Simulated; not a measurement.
DFT, PBE, plane waves, the program's default PAW files: In2HgTe4, atoms displaced (from the phase in space group 82, mp-19765) (In2Te4Hg), 7 atoms. Basis and mesh were picked for this test and aren't claimed converged.

| Quantity | Value |
|---|---|
| cell | 7.74, 7.74, 7.74 Å; 131.5, 131.5, 71° |
| distance to the nearest atom | 2.78 to 2.84 Å |
| task | single point |
| k mesh | 4×4×4 |
| hamiltonian.xc | pbe |
| kind of files | paw |
| scf.occupations.method | fermi_dirac |
| scf.occupations.width | 0.05 eV |
| output.forces | true |
| binding of workers (--pin) | off |
| k-point pools (--kpoint-pools) | 1 |
| memory maximum (--max-ram) | 8GiB |
| accuracy | medium (default) |
| basis.precision | auto (default) |
| basis.xc_grid | 2 (default) |
| scf.eigensolver.kind | auto (default) |
| scf.mixing.algorithm | auto (default) |
| scf.mixing.preconditioner | auto (default) |
| scf.convergence.dr2_threshold | 2.54096e-07 (default) |
| scf.lower_state_search | light (default) |
| k-points after symmetry | 36 |
| bands at the start | 62 |
| electrons | 110 |
| plane waves at Γ | 4933 |
| cutoff (eV) | 420 |
| FFT grid | 54×54×54 |
| symmetry operations | 1 |

One run each. The counts of a restarted run leave out the earlier run.

All on 4 threads. Base settings, kept where nothing else is said: earlier_run = none (default) (scf.initial_density.chi_scale, scf.initial_density.normalization, checkpoint.read, checkpoint.density_extrapolation, kpoints.initial_grid not set). The settings tried:
- checkpoint.read = first.ck, earlier_run = first_atom_moved_ang=0.1 orbitals_saved=false, checkpoint.density_extrapolation = follow_atoms
- checkpoint.read = first.ck, earlier_run = first_atom_moved_ang=0 orbitals_saved=false kpoints.mp_grid.grid=2×2×2
- checkpoint.read = first.ck, earlier_run = first_atom_moved_ang=0.03 orbitals_saved=false
- checkpoint.read = first.ck, earlier_run = first_atom_moved_ang=0.1 orbitals_saved=false
- checkpoint.read = first.ck, earlier_run = first_atom_moved_ang=0.3 orbitals_saved=false
- checkpoint.read = first.ck, earlier_run = first_atom_moved_ang=0 orbitals_saved=false scf.convergence.dr2_threshold=0.001
- scf.initial_density.chi_scale = 0, scf.initial_density.normalization = cell
- checkpoint.read = first.ck, earlier_run = first_atom_moved_ang=0 orbitals_saved=false hamiltonian.xc=lda
- the base settings
- scf.initial_density.chi_scale = 0.1
- checkpoint.read = first.ck, earlier_run = first_atom_moved_ang=0 orbitals_saved=true scf.convergence.dr2_threshold=0.001
- kpoints.initial_grid = auto
- checkpoint.read = first.ck, earlier_run = first_atom_moved_ang=0.03 orbitals_saved=true, checkpoint.density_extrapolation = none
- checkpoint.read = first.ck, earlier_run = first_atom_moved_ang=0.1 orbitals_saved=false, checkpoint.density_extrapolation = none

Q: Which settings need the fewest SCF iterations (all cycles of the run, searches included), which the most, and do any fail to converge?

A: Fewest SCF iterations (all cycles of the run, searches included), with those close behind: checkpoint.read = first.ck, earlier_run = first_atom_moved_ang=0 orbitals_saved=true scf.convergence.dr2_threshold=0.001 (2); checkpoint.read = first.ck, earlier_run = first_atom_moved_ang=0 orbitals_saved=false scf.convergence.dr2_threshold=0.001 (3). Most among those that reach the base run's result: kpoints.initial_grid = auto (13); checkpoint.read = first.ck, earlier_run = first_atom_moved_ang=0.1 orbitals_saved=false, checkpoint.density_extrapolation = none (10). All converged.

```json
[
 {"setting": "checkpoint.read = first.ck, earlier_run = first_atom_moved_ang=0 orbitals_saved=true scf.convergence.dr2_threshold=0.001", "SCF iterations (all cycles of the run, searches included)": "2", "applications of H to a band": "15155", "end": "converged"},
 {"setting": "checkpoint.read = first.ck, earlier_run = first_atom_moved_ang=0 orbitals_saved=false scf.convergence.dr2_threshold=0.001", "SCF iterations (all cycles of the run, searches included)": "3", "applications of H to a band": "33174", "end": "converged"},
 {"setting": "the base settings", "SCF iterations (all cycles of the run, searches included)": "6", "applications of H to a band": "31171", "end": "converged"},
 {"setting": "checkpoint.read = first.ck, earlier_run = first_atom_moved_ang=0.03 orbitals_saved=false", "SCF iterations (all cycles of the run, searches included)": "6", "applications of H to a band": "39727", "end": "converged"},
 {"setting": "checkpoint.read = first.ck, earlier_run = first_atom_moved_ang=0 orbitals_saved=false kpoints.mp_grid.grid=2×2×2", "SCF iterations (all cycles of the run, searches included)": "6", "applications of H to a band": "34551", "end": "converged"},
 {"setting": "checkpoint.read = first.ck, earlier_run = first_atom_moved_ang=0.1 orbitals_saved=false", "SCF iterations (all cycles of the run, searches included)": "7", "applications of H to a band": "37741", "end": "converged"},
 {"setting": "checkpoint.read = first.ck, earlier_run = first_atom_moved_ang=0.1 orbitals_saved=false, checkpoint.density_extrapolation = follow_atoms", "SCF iterations (all cycles of the run, searches included)": "7", "applications of H to a band": "37741", "end": "converged"},
 {"setting": "checkpoint.read = first.ck, earlier_run = first_atom_moved_ang=0 orbitals_saved=false hamiltonian.xc=lda", "SCF iterations (all cycles of the run, searches included)": "7", "applications of H to a band": "39397", "end": "converged"},
 {"setting": "scf.initial_density.chi_scale = 0.1", "SCF iterations (all cycles of the run, searches included)": "8", "applications of H to a band": "35936", "end": "converged"},
 {"setting": "scf.initial_density.chi_scale = 0, scf.initial_density.normalization = cell", "SCF iterations (all cycles of the run, searches included)": "8", "applications of H to a band": "36800", "end": "converged"},
 {"setting": "checkpoint.read = first.ck, earlier_run = first_atom_moved_ang=0.3 orbitals_saved=false", "SCF iterations (all cycles of the run, searches included)": "8", "applications of H to a band": "40609", "end": "converged"},
 {"setting": "checkpoint.read = first.ck, earlier_run = first_atom_moved_ang=0.03 orbitals_saved=true, checkpoint.density_extrapolation = none", "SCF iterations (all cycles of the run, searches included)": "9", "applications of H to a band": "41188", "end": "converged"},
 {"setting": "checkpoint.read = first.ck, earlier_run = first_atom_moved_ang=0.1 orbitals_saved=false, checkpoint.density_extrapolation = none", "SCF iterations (all cycles of the run, searches included)": "10", "applications of H to a band": "54011", "end": "converged"},
 {"setting": "kpoints.initial_grid = auto", "SCF iterations (all cycles of the run, searches included)": "13", "applications of H to a band": "41765", "end": "converged"}
]
```

Keys are those of the program.
